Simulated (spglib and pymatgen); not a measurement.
# BeAu$_{2}$ in I4/mmm

Space group I4/mmm (No. 139); a = b = 2.9187 Å, c = 10.0995 Å, α = β = γ = 90.00°

| atom | site | symmetry | x | y | z |
|---|---|---|---|---|---|
| Be | 2a | 4/mmm | 0.0000 | 0.0000 | 0.0000 |
| Au | 4e | 4mm | 0.0000 | 0.0000 | 0.3582 |

Q: Describe the stacking of atomic layers parallel to (110) and the surface mesh of an ideal cut.

A: Surface mesh 4.128 Å × 5.455 Å, angle 112.2°, area 20.84 Å². The stacking repeats (up to a lateral shift) every 2.064 Å. Layers (atoms within 0.1 Å grouped), per mesh:

| layer | height (Å) | atoms | gap to next (Å) |
|---|---|---|---|
| 1 | 0.00 | Au2 Be | 2.06 |

Structure: Materials Project mp-12761, relaxed with DFT. Analysis: spglib and pymatgen, 0.01 Å.
